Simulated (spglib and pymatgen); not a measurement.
## CuAu3 structure problem

```yaml
crystal:
  lattice:
    - [4.01290, 0.00000, 0.00000]
    - [0.00000, 4.01290, 0.00000]
    - [0.00000, 0.00000, 4.01290]
  atoms:
    - { symbol: Cu, position: [0.00000, 0.00000, 0.00000] }
    - { symbol: Au, position: [0.50000, 0.50000, 0.00000] }
    - { symbol: Au, position: [0.00000, 0.50000, 0.50000] }
    - { symbol: Au, position: [0.50000, 0.00000, 0.50000] }
```

Find the space group, the conventional cell and the occupied Wyckoff positions.

Cubic, point group m-3m, Pearson symbol cP4, Cu3Au type structure; the primitive cell holds 4 atoms. Sites, in one of the equivalent choices of origin:

Space group Pm-3m (No. 221); a = 4.0129 Å, b = 4.0129 Å, c = 4.0129 Å, α = 90.00°, β = 90.00°, γ = 90.00°

| atom | site | symmetry | x | y | z |
|---|---|---|---|---|---|
| Cu | 1a | m-3m | 0.0000 | 0.0000 | 0.0000 |
| Au | 3c | 4/mm.m | 0.0000 | 0.5000 | 0.5000 |

Structure: Materials Project mp-2103, relaxed with DFT. Worked out with spglib and pymatgen to 0.01 Å.
